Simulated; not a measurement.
DFT, PBE, plane waves, the program's default PAW files: IrOsRu, long cell, atoms displaced (from the phase in space group 156, mp-1223662) (Ru5Os5Ir5), 15 atoms. Basis and mesh were picked for this test and aren't claimed converged.

```
Property                                                    Value
------------------------------  ---------------------------------
cell                            2.73, 2.73, 33.37 Å; 90, 90, 120°
distance to the nearest atom                       2.62 to 2.72 Å
task                                                 single point
k mesh                                                      8×8×1
hamiltonian.xc                                                pbe
kind of files                                                 paw
scf.occupations.method                                   gaussian
scf.occupations.width                                      0.2 eV
scf.initial_density.chi_scale                                 0.1
output.forces                                                true
binding of workers (--pin)                                    off
k-point pools (--kpoint-pools)                                  1
memory maximum (--max-ram)                                   8GiB
accuracy                                         medium (default)
basis.precision                                    auto (default)
basis.xc_grid                                         2 (default)
scf.eigensolver.kind                               auto (default)
scf.convergence.dr2_threshold               2.14935e-07 (default)
scf.lower_state_search                            light (default)
k-points after symmetry                                        34
bands at the start                                            147
electrons                                                     245
plane waves at Γ                                             4233
cutoff (eV)                                                   420
FFT grid                                                20×20×225
symmetry operations                                             1
```

Settings of this run: scf.mixing.algorithm = auto, scf.mixing.preconditioner = local_kerker, scf.algorithm = auto; 4 threads.

```tsv
iteration	dr2 (eV)	Hψ
1	6.76e1	14840
2	1.43e2	9951
3	5.16e3	9457
4	7.55e1	6185
5	9.55e1	8381
6	1.01e2	10018
7	9.92e0	5062
8	2.09e0	5706
9	8.23e0	4635
10	1.19e0	4686
11	3.92e-2	4616
12	8.14e-3	4989
13	1.09e-2	4624
14	6.99e-3	4624
15	2.20e-3	4698
16	2.95e-3	4621
17	2.81e-4	4758
18	2.20e-4	4707
19	4.80e-5	4623
20	7.24e-6	4787
21	7.41e-6	4669
22	6.38e-6	4623
23	1.25e-6	4623
24	8.43e-7	4642
25	2.49e-7	4623
26	1.74e-7	9333
```

It converged after 26 SCF iterations (all cycles of the run, searches included).

Task: The cycle is slow. Which setting should be changed?

Result: This is not unique; one that fits is scf.mixing.preconditioner = auto (default) (9 SCF iterations (all cycles of the run, searches included)) or scf.mixing.preconditioner = ldos (10 SCF iterations (all cycles of the run, searches included)), all else kept. The other changes of this size gave: scf.mixing.preconditioner = kerker (13); scf.mixing.preconditioner = kerker_dos (14); scf.mixing.preconditioner = none (50). The first change moves the result by: energy under 0.001 meV/atom, forces (largest component) 0.028 meV/Å. Counts are of single runs.

Keys are those of the program.
